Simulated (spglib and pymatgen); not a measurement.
Space group C2/m (No. 12); a = 39.169 Å, b = 3.955 Å, c = 11.334 Å, α = γ = 90.00°, β = 91.39°

```
atom  site  symmetry       x       y       z
----  ----  --------  ------  ------  ------
La      4i         m  0.1040  0.0000  0.0124
La      4i         m  0.3672  0.0000  0.3479
Tm      4i         m  0.2977  0.5000  0.0581
Tm      4i         m  0.4621  0.0000  0.2710
Tm      4i         m  0.1577  0.5000  0.3013
Tm      4i         m  0.2638  0.0000  0.3520
Tm      4i         m  0.0693  0.0000  0.3607
Tm      2a       2/m  0.0000  0.0000  0.0000
S       4i         m  0.0867  0.0000  0.7516
S       4i         m  0.1894  0.0000  0.6921
S       4i         m  0.2800  0.0000  0.5902
S       4i         m  0.4457  0.0000  0.4955
S       4i         m  0.1344  0.0000  0.4514
S       4i         m  0.0929  0.5000  0.2142
S       4i         m  0.4538  0.0000  0.0316
S       4i         m  0.3501  0.0000  0.0910
S       4i         m  0.1687  0.0000  0.1527
S       4i         m  0.0077  0.0000  0.2392
S       4i         m  0.2555  0.0000  0.1190
```

Primitive lattice vectors (Å):
```
19.5844  -1.9776   0.0000
19.5844   1.9776   0.0000
-0.2753   0.0000  11.3304
```

### Question
Give the reciprocal lattice vectors (with 2π) and the volume of the Brillouin zone.

### Answer
rows in 1/Å:
```
 0.1604  -1.5886   0.0039
 0.1604   1.5886   0.0039
 0.0000   0.0000   0.5545
```

Zone volume 0.2826 Å⁻³.

### Question
Reduce the Γ-centred 8×8×4 Monkhorst–Pack mesh by symmetry and time reversal: how many points are left?

### Answer
78 of 256.

Coordinates from mp-1204597 of the Materials Project (computed, not measured). Worked out with spglib and pymatgen to 0.01 Å.
